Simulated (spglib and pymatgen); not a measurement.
LaIO3 structure problem

Input:

```cif
data_I2La2O6
_chemical_formula_sum 'La2 I2 O6'
_space_group_name_H-M_alt 'P 1'
_space_group_IT_number 1
_cell_length_a 10.83855
_cell_length_b 10.83855
_cell_length_c 4.48483
_cell_angle_alpha 92.179
_cell_angle_beta 92.179
_cell_angle_gamma 21.870
loop_
_space_group_symop_operation_xyz
  'x, y, z'
loop_
_atom_site_label
_atom_site_type_symbol
_atom_site_fract_x
_atom_site_fract_y
_atom_site_fract_z
_atom_site_occupancy
La1 La 0.30421 0.30421 0.26632 1
La2 La 0.69579 0.69579 0.73368 1
I1 I 0.91456 0.91456 0.87505 1
I2 I 0.08544 0.08544 0.12495 1
O1 O 0.59682 0.59682 0.05545 1
O2 O 0.40318 0.40318 0.94455 1
O3 O 0.12253 0.12253 0.51648 1
O4 O 0.87747 0.87747 0.48352 1
O5 O 0.25585 0.25585 0.75702 1
O6 O 0.74415 0.74415 0.24298 1
```

Determine the space group and list the independent atoms.

Monoclinic, point group 2/m, Pearson symbol mS20; the primitive cell holds 10 atoms. Sites, in one of the equivalent choices of origin:

Space group C2/m (No. 12); a = 21.2835 Å, b = 4.1121 Å, c = 4.4848 Å, α = 90.00°, β = 92.22°, γ = 90.00°

```tsv
atom	site	symmetry	x	y	z
La	4i	m	0.3042	0.0000	0.2663
I	4i	m	0.0854	0.0000	0.1250
O	4i	m	0.0968	0.5000	0.0554
O	4i	m	0.1225	0.0000	0.5165
O	4i	m	0.2441	0.5000	0.2430
```

The structure is the DFT-relaxed one (GGA, GGA+U or r2SCAN) of Materials Project entry mp-1080184. (spglib and pymatgen; tolerance 0.01 Å.)
